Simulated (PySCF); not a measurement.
Gas-phase reaction: AlH₂Cl + HCl = AlH₃ + Cl₂

Energies from PySCF (xtb for GFN2), thermal terms from the rigid-rotor harmonic-oscillator model, ideal gas at 1 bar. † marks an energy on the PBE0/def2-TZVP geometry and frequencies; other levels use their own. MP2 and CCSD(T) freeze the core. All species are closed-shell singlets. B3LYP is the form with VWN-RPA correlation. AlH₂Cl, AlH₃: computed as isolated molecules; such fragments, hydroxides, amides, oligomers or adducts are transient or little studied in the gas. MP2 isn't extrapolated to the basis-set limit. CCSD(T) isn't extrapolated to the basis-set limit.

| level | ΔH°(298 K), kJ |
|---|---|
| B3LYP/def2-TZVP† | 326 |
| BLYP/def2-TZVP† | 313 |
| CCSD(T)/def2-SVP† | … |
| GFN2-xTB | 251 |
| M06-2X/def2-TZVP† | 340 |
| MP2/def2-TZVPP† | 358 |
| PBE/def2-TZVP† | 318 |
| PBE0/def2-QZVP† | 334 |
| PBE0/def2-SVP† | … |
| PBE0/def2-TZVP | … |
| ωB97M-V/def2-TZVP† | … |

Problem. What belongs in the gaps?

Solution. 
- CCSD(T)/def2-SVP†, ΔH°(298 K), kJ: 357
- PBE0/def2-SVP†, ΔH°(298 K), kJ: 351
- PBE0/def2-TZVP, ΔH°(298 K), kJ: 332
- ωB97M-V/def2-TZVP†, ΔH°(298 K), kJ: 334
